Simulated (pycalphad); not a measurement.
Effect of Cr content in Mn-Cr

CALPHAD calculation (pycalphad, COST 507 light-alloy database (1999)), 1 atm. The data set is of 1999 and partly superseded. Phase fractions are per mole of atoms.

```
alloy              liquidus (K)  first solid  solidus (K)  phases at 960 K
-----------------  ------------  -----------  -----------  ---------------
Mn-0.95Cr (at.%)           1520          bcc         1520        α-Mn 1.00
Mn-3.81Cr (at.%)           1524          bcc         1524        α-Mn 1.00
Mn-7.62Cr (at.%)           1535          bcc         1531        α-Mn 1.00
Mn-11.43Cr (at.%)             …          bcc            …                …
```

**Question.** Complete the blanks.

**Answer.** 
- Mn-11.43Cr (at.%), liquidus (K): 1551
- Mn-11.43Cr (at.%), solidus (K): 1540
- Mn-11.43Cr (at.%), phases at 960 K: α-Mn 0.76, SIGMA 0.24

Database names, with the compositions (at.%) that they take in these runs: SIGMA: Mn 76-81 Cr 19-24.
